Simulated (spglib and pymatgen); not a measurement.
The cell below is in an arbitrary setting: basis, origin, orientation and order of atoms are not standard.

```yaml
crystal:
  lattice:
    - [0.00000, 3.16340, -3.16340]
    - [0.00000, 0.00000, 6.32679]
    - [6.32679, 6.32679, 6.32679]
  atoms:
    - { symbol: Al, position: [0.16176, 0.91560, 0.20150] }
    - { symbol: Al, position: [0.16176, 0.41560, 0.95150] }
    - { symbol: Al, position: [0.16176, 0.91560, 0.45150] }
    - { symbol: Al, position: [0.16176, 0.41560, 0.70150] }
    - { symbol: Li, position: [0.16176, 0.41560, 0.20150] }
    - { symbol: Li, position: [0.16176, 0.91560, 0.70150] }
    - { symbol: Li, position: [0.16176, 0.41560, 0.45150] }
    - { symbol: Li, position: [0.16176, 0.91560, 0.95150] }
```

**Question.** Determine the space group and list the independent atoms.

**Answer.** Cubic, point group m-3m, Pearson symbol cF16; the primitive cell holds 4 atoms. Sites, in one of the equivalent choices of origin:

Space group Fd-3m, origin choice 1 (No. 227); a = 6.3268 Å, b = 6.3268 Å, c = 6.3268 Å, α = 90.00°, β = 90.00°, γ = 90.00°

```csv
atom,site,symmetry,x,y,z
Li,8a,-43m,0.0000,0.0000,0.0000
Al,8b,-43m,0.5000,0.5000,0.5000
```

Coordinates from mp-1067 of the Materials Project (computed, not measured). (spglib and pymatgen; tolerance 0.01 Å.)
